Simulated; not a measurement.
Dissociation curve of SMILES N[SiH3] (H₅NSi). The N2–H7 bond (N2 also carries H, Si; H7 carries nothing else) is varied alone, starting from the PBE0/def2-TZVP optimised geometry.

Levels of theory: RKS-PBE = restricted PBE/cc-pVTZ; UKS-PBE = unrestricted PBE/cc-pVTZ; UKS-B3LYP = unnamed code with unrestricted B3LYP/cc-pVTZ; MRCISD+Q = unnamed code with FIC MRCISD+Q on CASSCF(2,2)/cc-pVTZ, frozen core.

Energies relative to the lowest point of each curve near equilibrium, in kcal/mol; the last columns give the difference from MRCISD+Q:

```
R / Å  RKS-PBE  UKS-PBE  UKS-B3LYP  MRCISD+Q  RKS-PBE − MRCISD+Q  UKS-PBE − MRCISD+Q  UKS-B3LYP − MRCISD+Q
-----  -------  -------  ---------  --------  ------------------  ------------------  --------------------
0.80      38.2     38.2       36.4      36.5                 1.6                 1.6                  -0.2
0.86      17.1     17.1       15.9      15.9                 1.2                 1.2                   0.0
0.92       5.6      5.6        4.9       4.8                 0.8                 0.8                   0.1
0.95       2.4      2.4        2.0       1.9                 0.5                 0.5                   0.1
0.98       0.6      0.6        0.4       0.4                 0.3                 0.3                   0.0
1.01       0.0      0.0        0.0       0.0                 0.0                 0.0                   0.0
1.04       0.3      0.3        0.5       0.6                -0.3                -0.3                   0.0
1.07       1.3      1.3        1.8       1.9                -0.5                -0.5                  -0.1
1.11       3.7      3.7        4.4       4.6                -0.9                -0.9                  -0.2
1.18       9.8      9.8       11.0      11.3                -1.5                -1.5                  -0.4
1.25      17.5     17.5       19.1      19.6                -2.1                -2.1                  -0.5
1.37      32.4     32.4       34.7      35.4                -3.0                -3.0                  -0.7
1.51      50.2     50.2       53.4      53.9                -3.7                -3.7                  -0.5
1.65      66.9     66.9       70.9      70.7                -3.8                -3.8                   0.2
1.84      86.6     86.6       91.5      89.3                -2.6                -2.6                   2.2
2.03     102.7    100.8      103.9     102.3                 0.4                -1.5                   1.6
2.23     116.0    108.1      110.1     110.4                 5.6                -2.2                  -0.3
2.50     128.7    112.0      113.2     114.6                14.0                -2.6                  -1.4
2.66     134.1    113.0      114.0     115.5                18.6                -2.5                  -1.5
3.05     142.6    113.9      114.7     116.1                26.5                -2.3                  -1.4
3.51     147.9    114.2      115.1     116.3                31.5                -2.1                  -1.3
```

RKS-PBE is furthest from MRCISD+Q at 3.51 (31.5 kcal/mol, above); its mean absolute difference over the points is 5.7 kcal/mol.

UKS-PBE is furthest from MRCISD+Q at 1.65 (-3.8 kcal/mol, below); its mean absolute difference over the points is 1.7 kcal/mol.

UKS-B3LYP is furthest from MRCISD+Q at 1.84 (2.2 kcal/mol, above); its mean absolute difference over the points is 0.6 kcal/mol.

The restricted form behind RKS-PBE keeps the bonding electrons paired and can't separate into open-shell fragments. The unrestricted determinant behind UKS-PBE is spin-contaminated at 2.03 to 3.51 Å (<S²> up to 1.0, against 0.00 for a pure singlet). The unrestricted determinant behind UKS-B3LYP is spin-contaminated at 1.84 to 3.51 Å (<S²> up to 1.0, against 0.00 for a pure singlet).
